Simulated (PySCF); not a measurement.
Calculation: ωB97X-D3(BJ)/def2-TZVP // PBE0-D3(BJ)/def2-TZVP (PySCF 2.14.0). Gas-phase values, no solvent. One relaxed conformer stands for a flexible species; it need not be the lowest. Delta-SCF ions had no search for a lower state. Excitations are Tamm–Dancoff values on a coarser integration grid. The basis has no diffuse functions, so Rydberg states are missing or too high.

Reference species (SMILES): `[SiH](Br)=C` (neutral, multiplicity 1).

| Quantity | Result |
|---|---|
| HOMO | -8.92 eV |
| HOMO–LUMO gap | 9.72 eV |
| S1 excitation (TDA) | 5.30 eV |
| vertical ionisation energy (Delta-SCF) | 8.70 eV |

Changed species: `C=[SiH]SC` (C–Si–S–C torsion 0°) (X = methylthio; the reference has X = bromo).

Question: Predict the effect on the HOMO, HOMO–LUMO gap, S1 excitation (TDA) and vertical ionisation energy (Delta-SCF).

Answer: the HOMO rises by 0.55 eV, to -8.37 eV; the HOMO–LUMO gap drops by 0.08 eV, to 9.64 eV; the S1 excitation (TDA) decreases by 0.11 eV, to 5.19 eV; the vertical ionisation energy (Delta-SCF) decreases by 0.59 eV, to 8.11 eV.
